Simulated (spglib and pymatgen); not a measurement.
NbZn$_{3}$: one structure

```
CELL_PARAMETERS angstrom
      3.90998     0.00000     0.00000
      0.00000     3.90998     0.00000
      0.00000     0.00000     3.90998
ATOMIC_POSITIONS crystal
  Nb 0.00000 0.00000 0.00000
  Zn 0.50000 0.00000 0.50000
  Zn 0.00000 0.50000 0.50000
  Zn 0.50000 0.50000 0.00000
```

**Question.** Compute the reciprocal basis b1, b2, b3 (a_i·b_j = 2π δ_ij).

**Answer.** rows in 1/Å:
```
1.6070  0.0000  0.0000
0.0000  1.6070  0.0000
0.0000  0.0000  1.6070
```

Zone volume 4.150 Å⁻³.

**Question.** How many irreducible k-points remain of a Γ-centred 6×6×6 mesh, with time reversal?

**Answer.** 20 of 216.

**Question.** Give a standard band path and its points in this reciprocal basis.

**Answer.** Several could match; the one computed here: the path of Hinuma et al. (seekpath, lattice type cP2): Γ–X, X–M, M–Γ, Γ–R, R–X, R–M.

```json
[
 {"point": "Γ", "k1": "0.0000", "k2": "0.0000", "k3": "0.0000"},
 {"point": "X", "k1": "0.0000", "k2": "0.5000", "k3": "0.0000"},
 {"point": "M", "k1": "0.5000", "k2": "0.5000", "k3": "0.0000"},
 {"point": "R", "k1": "0.5000", "k2": "0.5000", "k3": "0.5000"}
]
```

The structure is the DFT-relaxed one (GGA, GGA+U or r2SCAN) of Materials Project entry mp-953. Analysis: spglib and pymatgen, 0.01 Å.
